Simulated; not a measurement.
Defect migration in monolayer InSe: Se vacancy, neutral cell. Method: PBE, PAW (plane waves to 420 eV).

Cell of 36 host sites held at the relaxed PBE lattice; the Γ point alone; Fermi-Dirac width 0.01 eV, spin-restricted; finite-size errors left in. Static, classical nuclei. The charge state is imposed; whether it is stable for some Fermi level was not computed. Forms of the defect that were not tried may lie lower.

Image 6 of the converged band (one Se atom jumps into the vacancy from a nearby Se site), 0.67 eV above the start, with the true forces in eV/Å:

```xyz
35
Lattice="12.257 0.000 0.000 -6.128 10.614 0.000 0.000 0.000 20.000" Properties=species:S:1:pos:R:3:forces:R:3 pbc="T T T"
In    -0.149     2.654    11.143   -0.0615   -0.1079    0.0309
In    -2.112     5.985    11.425   -0.0027   -0.0094   -0.0015
In    -4.286     9.416    11.428   -0.0028   -0.0270   -0.0295
In     4.002     2.215    11.462   -0.1584   -0.0267    0.0765
In     2.079     5.948    11.436   -0.0205   -0.0353    0.0022
In    -0.035     9.418    11.469   -0.0266    0.0066   -0.0115
In     8.461     2.069    11.496    0.0063    0.0365   -0.0112
In     6.119     5.668    11.458   -0.0220    0.0496    0.0057
In     4.144     9.688    11.542   -0.1258   -0.0335   -0.0341
In    -0.104     2.498     8.322   -0.0297   -0.0318    0.0166
In    -2.080     5.966     8.592   -0.0030   -0.0012   -0.0013
In    -4.139     9.447     8.624   -0.0052   -0.0192   -0.0211
In     4.001     2.311     8.580   -0.0236   -0.0077    0.0507
In     2.046     5.945     8.611   -0.0057   -0.0072    0.0025
In    -0.030     9.453     8.656   -0.0102   -0.0047   -0.0097
In     8.165     2.346     8.640   -0.0029   -0.0151    0.0037
In     6.126     5.822     8.642   -0.0114    0.0058    0.0012
In     4.143     9.539     8.672   -0.0228   -0.0116   -0.0346
Se    -0.039     4.828    12.681   -0.0265   -0.0523   -0.0239
Se    -2.161     8.342    12.716   -0.0083   -0.0062   -0.0065
Se     6.158     1.162    12.700   -0.0029    0.0200   -0.0249
Se     4.003     4.567    12.722    0.0064    0.0276    0.0091
Se     2.093     8.325    12.688   -0.0356   -0.0255   -0.0024
Se    13.347     1.015    12.694    0.7602    0.2436   -0.0011
Se     8.247     4.540    12.661   -0.0196    0.0140    0.0003
Se     6.035     8.069    12.678   -0.0403    0.1031    0.0006
Se     1.961     1.174     7.287   -0.0072   -0.0011    0.0080
Se    -0.015     4.914     7.218   -0.0048   -0.0215    0.0233
Se    -2.081     8.327     7.347    0.0037   -0.0150   -0.0190
Se     6.077     1.170     7.363   -0.0185    0.0093    0.0267
Se     4.054     4.686     7.361   -0.0088   -0.0158    0.0202
Se     2.074     8.337     7.438   -0.0236   -0.0212   -0.0153
Se    10.170     1.192     7.201   -0.0235   -0.0067   -0.0240
Se     8.176     4.717     7.339   -0.0111   -0.0067    0.0162
Se     6.102     8.198     7.408   -0.0111   -0.0059   -0.0230
```
